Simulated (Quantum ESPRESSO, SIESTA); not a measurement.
A Quantum ESPRESSO input for a self-consistent single point of FeO (P1, 2 atoms in the cell) (DFT, PBE, plane waves, PSlibrary PAW (PBE) pseudopotentials):

```fortran
&CONTROL
  calculation = 'scf'
  prefix = 'feo'
  outdir = './tmp/'
  pseudo_dir = './'
  verbosity = 'high'
  tprnfor = .true.
  tstress = .true.
/
&SYSTEM
  ibrav = 0
  nat = 2
  ntyp = 2
  ecutwfc = 55
  ecutrho = 330
  occupations = 'smearing'
  smearing = 'fd'
  degauss = 0.0099958
  nspin = 2
  starting_magnetization(1) = 0.500
/
&ELECTRONS
  conv_thr = 1.0e-11
  mixing_beta = 0.3
/
ATOMIC_SPECIES
Fe    55.8450  Fe.pbe-n-kjpaw_psl.1.0.0.UPF
O     15.9990  O.pbe-n-kjpaw_psl.0.1.UPF
ATOMIC_POSITIONS {crystal}
Fe    0.0067570000    0.0026700000   -0.0059400000
O     0.4932430000    0.4973300000    0.5059400000
K_POINTS {automatic}
7 7 7  0 0 0
CELL_PARAMETERS {angstrom}
   0.0000000000     2.1312150000     2.1312150000
   2.1312150000     0.0000000000     2.1312150000
   2.1312150000     2.1312150000     0.0000000000
```

Q: Give the SIESTA input for the same structure, mesh, smearing and functional.

A: This is the input that was run; spellings and numerical settings could be chosen otherwise.

```
# files in the folder: Fe.psml O.psml (PseudoDojo PBE standard)
SystemName  FeO
SystemLabel siesta

NumberOfAtoms                2
NumberOfSpecies              2
%block ChemicalSpeciesLabel
  1 26 Fe
  2 8 O
%endblock ChemicalSpeciesLabel
LatticeConstant              1.0 Bohr
%block LatticeVectors
     0.000000000    4.027412663    4.027412663
     4.027412663    0.000000000    4.027412663
     4.027412663    4.027412663    0.000000000
%endblock LatticeVectors
AtomicCoordinatesFormat      Ang
%block AtomicCoordinatesAndAtomicSpecies
    -0.006969073    0.001741203    0.020090964  1
     2.138184073    2.129473797    2.111124036  2
%endblock AtomicCoordinatesAndAtomicSpecies

XC.functional                GGA
XC.authors                   PBE
PAO.BasisSize                DZP
PAO.EnergyShift              0.01 Ry
MeshCutoff                   300 Ry
%block kgrid.MonkhorstPack
    7   0   0  0.0
    0   7   0  0.0
    0   0   7  0.0
%endblock kgrid.MonkhorstPack
OccupationFunction           FD
ElectronicTemperature        0.136 eV
Spin                         polarized
%block DM.InitSpin
  1 +4.00
  2 +0.00
%endblock DM.InitSpin

MaxSCFIterations             150
SCF.Mixer.Method             Pulay
SCF.Mixer.Weight             0.1
SCF.Mixer.History            6
SCF.DM.Tolerance             1.0E-05
Diag.ParallelOverK           true
WriteForces                  true
Charge.Mulliken              end
```

Basis settings and potentials, where a program has them, do not carry over. This input uses DFT, GGA PBE, numerical atomic orbitals DZP, PseudoDojo PBE standard norm-conserving potentials (rewritten from UPF to PSML).

The starting cell comes from a database of computed structures (which also holds hypothetical and non-ambient phases and stackings), without a prior relaxation at this level. Its atoms were displaced at random from the sites of space group no. 225.
